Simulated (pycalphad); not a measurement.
## Effect of Mg content in Al-Zn-Mg-Cu

All values are pycalphad results on the COST 507 light-alloy database (1999) (1 atm), not direct measurements. The data set is of 1999 and partly superseded. Not assessed as a whole: an extrapolation from subsystems, which can miss ternary compounds. Phase fractions are per mole of atoms. Kinetics are ignored, which matters at the lower temperatures.

```json
[
 {"alloy": "Al-0.7713Zn-0.0775Mg-23.5Cu (wt.%)", "liquidus (K)": "861", "first solid": "FCC_A1", "solidus (K)": "813", "phases at 425 K": "FCC_A1 0.65, ALCU_THETA 0.35, LAVES_C14 under 0.01"},
 {"alloy": "Al-0.7715Zn-0.248Mg-23.51Cu (wt.%)", "liquidus (K)": "860", "first solid": "FCC_A1", "solidus (K)": "808", "phases at 425 K": "FCC_A1 0.65, ALCU_THETA 0.34, SPHASE 0.01, LAVES_C14 under 0.01"},
 {"alloy": "Al-0.7715Zn-0.3256Mg-23.51Cu (wt.%)", "liquidus (K)": "860", "first solid": "FCC_A1", "solidus (K)": "806", "phases at 425 K": "FCC_A1 0.65, ALCU_THETA 0.34, SPHASE 0.01, LAVES_C14 under 0.01"},
 {"alloy": "Al-0.7717Zn-0.4885Mg-23.51Cu (wt.%)", "liquidus (K)": "[?]", "first solid": "FCC_A1", "solidus (K)": "[?]", "phases at 425 K": "[?]"},
 {"alloy": "Al-0.7718Zn-0.6514Mg-23.52Cu (wt.%)", "liquidus (K)": "858", "first solid": "FCC_A1", "solidus (K)": "797", "phases at 425 K": "FCC_A1 0.64, ALCU_THETA 0.33, SPHASE 0.03, LAVES_C14 under 0.01"},
 {"alloy": "Al-0.7721Zn-0.9774Mg-23.53Cu (wt.%)", "liquidus (K)": "856", "first solid": "FCC_A1", "solidus (K)": "788", "phases at 425 K": "FCC_A1 0.64, ALCU_THETA 0.31, SPHASE 0.04, LAVES_C14 under 0.01"}
]
```

Complete the blanks.


- Al-0.7717Zn-0.4885Mg-23.51Cu (wt.%), liquidus (K): 859
- Al-0.7717Zn-0.4885Mg-23.51Cu (wt.%), solidus (K): 801
- Al-0.7717Zn-0.4885Mg-23.51Cu (wt.%), phases at 425 K: FCC_A1 0.64, ALCU_THETA 0.33, SPHASE 0.02, LAVES_C14 under 0.01

Database names, with the compositions (at.%) that they take in these runs: ALCU_THETA: Al 67 Cu 32; LAVES_C14: Zn 57-66 Mg 33 Al 1-6 Cu 0-3; SPHASE: Al 50 Mg 25 Cu 25. FCC_A1 is fcc.
